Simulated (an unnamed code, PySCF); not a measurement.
Isomers of C2H8BN: 1 is B(C)(N)C, 2 is CBNC; one conformer of each (the lowest of an xTB search), B3LYP-D3(BJ)/def2-TZVP minima.
Isomer 1 (charge 0, multiplicity 1):
```json
[
 {"atom": "C", "x (Å)": "1.3017", "y (Å)": "0.7307", "z (Å)": "-0.3681"},
 {"atom": "B", "x (Å)": "0.0202", "y (Å)": "-0.1849", "z (Å)": "-0.2380"},
 {"atom": "C", "x (Å)": "-1.4270", "y (Å)": "0.4176", "z (Å)": "-0.4387"},
 {"atom": "N", "x (Å)": "0.1686", "y (Å)": "-1.5454", "z (Å)": "0.0582"},
 {"atom": "H", "x (Å)": "2.2457", "y (Å)": "0.2033", "z (Å)": "-0.2088"},
 {"atom": "H", "x (Å)": "1.2595", "y (Å)": "1.5585", "z (Å)": "0.3472"},
 {"atom": "H", "x (Å)": "1.3450", "y (Å)": "1.1967", "z (Å)": "-1.3578"},
 {"atom": "H", "x (Å)": "-1.6097", "y (Å)": "1.2295", "z (Å)": "0.2727"},
 {"atom": "H", "x (Å)": "-1.5241", "y (Å)": "0.8672", "z (Å)": "-1.4322"},
 {"atom": "H", "x (Å)": "-2.2340", "y (Å)": "-0.3106", "z (Å)": "-0.3245"},
 {"atom": "H", "x (Å)": "1.0635", "y (Å)": "-1.9853", "z (Å)": "0.1966"},
 {"atom": "H", "x (Å)": "-0.6093", "y (Å)": "-2.1773", "z (Å)": "0.1531"}
]
```
Isomer 2 (charge 0, multiplicity 1):
```xyz
12

C      1.9489     0.4467    -0.1194
B      0.4230     0.5029     0.2566
N     -0.4835    -0.4456    -0.2064
C     -1.9089    -0.5054     0.0661
H      2.2550     1.3684    -0.6249
H      2.5660     0.3873     0.7830
H      2.2199    -0.3936    -0.7649
H     -0.0089     1.3725     0.9597
H     -0.1511    -1.1914    -0.8010
H     -2.1822    -1.4349     0.5734
H     -2.4968    -0.4353    -0.8534
H     -2.1815     0.3285     0.7103
```

No zero-point or thermal terms.

Rows in 3-21G, 6-31G* carry no dispersion term and start afresh at each structure (6-31G* with six Cartesian d functions).

The values were computed with the unnamed code; PySCF for 3-21G rows, 6-31G* rows, the dispersion terms.

Question: One of these levels gives 77.8 kJ/mol for the electronic energy of isomer 2 less that of isomer 1. Name it.
A) revPBE-D4/def2-TZVPP
B) HF/6-31G*
C) HF/3-21G

Answer: C, HF/3-21G. The others give 55.3 (HF/6-31G*), 71.6 (revPBE-D4/def2-TZVPP)
